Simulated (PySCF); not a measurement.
Gas-phase reaction: 3 N2 + 2 c-Si3H6 → 4 H2SiNH + 2 SiN

Method: PySCF energies plus ideal-gas RRHO corrections (1 bar). † marks an energy on the PBE0/def2-TZVP geometry and frequencies; other levels use their own. 6-31G* has spherical d functions here. Open shells (unrestricted): SiN (multiplicity 2); the rest are closed-shell singlets. B3LYP is the form with VWN-RPA correlation. c-Si3H6, H2SiNH: computed as isolated molecules; such fragments, hydroxides, amides, oligomers or adducts are transient or little studied in the gas.

```tsv
level	ΔH°(298 K), kJ
B3LYP/6-31G*	___
M06-2X/def2-TZVP†	___
PBE/def2-TZVP†	___
PBE0/def2-SVP†	1257
PBE0/def2-TZVP	1171
ωB97X-V/def2-TZVP†	1228
```

What belongs in the gaps?


- B3LYP/6-31G*, ΔH°(298 K), kJ: 1129
- M06-2X/def2-TZVP†, ΔH°(298 K), kJ: 1127
- PBE/def2-TZVP†, ΔH°(298 K), kJ: 1080
